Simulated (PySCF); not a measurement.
FH₅O₂Si₂, SMILES O[Si@@H](F)O[SiH3]. Atoms are numbered in the order given.

```xyz
10

O      1.8171    -0.1417    -1.3904
Si     0.2884    -0.4700    -0.8908
F      0.2681    -1.8097     0.0279
O     -0.3031     0.7371     0.0523
Si    -1.1607     1.0764     1.4425
H      2.4561     0.1739    -0.7402
H     -0.5301    -0.7018    -2.0873
H     -2.3894     0.2363     1.5108
H     -1.5362     2.5143     1.4074
H     -0.3141     0.8109     2.6393
```
Charge 0, spin multiplicity 1.

Coordinates come from a B3LYP-D3(BJ)/def2-SVP optimisation. The structure was generated by enumeration; whether it is a known compound was not checked. Other conformers were not sampled.

Two levels are set side by side: PBE/pcSseg-1 (PySCF) and KT2/pcSseg-1 (PySCF). GIAO shifts against CFCl3 (¹⁹F), H2O (¹⁷O), TMS (²⁹Si), TMS (¹H) at the same level; non-relativistic, no solvent, atoms listed together averaged. Differences are taken from unrounded values.

```csv
quantity,KT2
δ(¹⁷O) of O1 (ppm),68.3
δ(²⁹Si) of Si2 (ppm),-54.2
δ(¹⁹F) of F3 (ppm),-164.1
δ(¹⁷O) of O4 (ppm),52.3
δ(²⁹Si) of Si5 (ppm),-34.2
δ(¹H) of H6 (ppm),2.59
δ(¹H) of H7 (ppm),4.70
```

Task: What does PBE give, and how far is it from KT2? (An estimate is asked for; the answer gives what the named calculation found.)

Result: 
```tsv
quantity	PBE	PBE minus KT2
δ(¹⁷O) of O1 (ppm)	71.8	3.4
δ(²⁹Si) of Si2 (ppm)	-58.6	-4.4
δ(¹⁹F) of F3 (ppm)	-157.9	6.1
δ(¹⁷O) of O4 (ppm)	58.2	5.8
δ(²⁹Si) of Si5 (ppm)	-38.2	-3.9
δ(¹H) of H6 (ppm)	2.56	-0.03
δ(¹H) of H7 (ppm)	4.72	0.02
```

Rough cost on one machine, each run with all the roots and properties that it gave: KT2 against PBE within a factor of 2.
